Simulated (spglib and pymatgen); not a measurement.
# Li$_{5}$Tl$_{2}$ structure problem

```
CELL_PARAMETERS angstrom
      2.34371     1.35314     6.75797
     -2.34371     1.35314     6.75797
      0.00000    -2.70628     6.75797
ATOMIC_POSITIONS crystal
  Li 0.50000 0.50000 0.50000
  Li 0.64584 0.64584 0.64584
  Li 0.35416 0.35416 0.35416
  Li 0.21300 0.21300 0.21300
  Li 0.78700 0.78700 0.78700
  Tl 0.92542 0.92542 0.92542
  Tl 0.07458 0.07458 0.07458
```

Problem. Give the reciprocal lattice vectors (with 2π) and the volume of the Brillouin zone.

Solution. rows in 1/Å:
```
 1.3404   0.7739   0.3099
-1.3404   0.7739   0.3099
 0.0000  -1.5478   0.3099
```

Zone volume 1.929 Å⁻³.

Problem. Reduce the Γ-centred 8×8×8 Monkhorst–Pack mesh by symmetry and time reversal: how many points are left?

Solution. 65 of 512.

The structure is the DFT-relaxed one (GGA, GGA+U or r2SCAN) of Materials Project entry mp-12283. (spglib and pymatgen; tolerance 0.01 Å.)
